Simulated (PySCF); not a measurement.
Gas-phase reaction: SiCl₄ + 3 ethylsilane → 2 (CH₃)₃SiCl + 4 H + 2 SiHCl

Computed with PySCF (xtb for GFN2) and rigid-rotor harmonic-oscillator thermochemistry at 1 bar. † marks an energy on the PBE0/def2-TZVP geometry and frequencies; other levels use their own. CCSD(T) freezes the core. 6-31G* has spherical d functions here. Open shells (unrestricted): H (multiplicity 2); the rest are closed-shell singlets. GFN2 has no spin-polarisation term. B3LYP is the form with VWN-RPA correlation. SiHCl: computed as isolated molecules; such fragments, hydroxides, amides, oligomers or adducts are transient or little studied in the gas. CCSD(T) isn't extrapolated to the basis-set limit.

HF/6-31G* gives ΔH°(298 K) = 852 kJ.

Q: What do B3LYP/6-31G*, GFN2-xTB, CCSD(T)/def2-SVP† give?

A: B3LYP/6-31G*: 1061 kJ; GFN2-xTB: 1425 kJ; CCSD(T)/def2-SVP†: 1064 kJ. For scale, ΔH°(298 K) is 852 kJ at this level, 1045 kJ at ωB97M-V/def2-TZVP†, and runs from 852 to 1425 kJ over the 18 levels computed († marks an energy on the PBE0/def2-TZVP geometry).
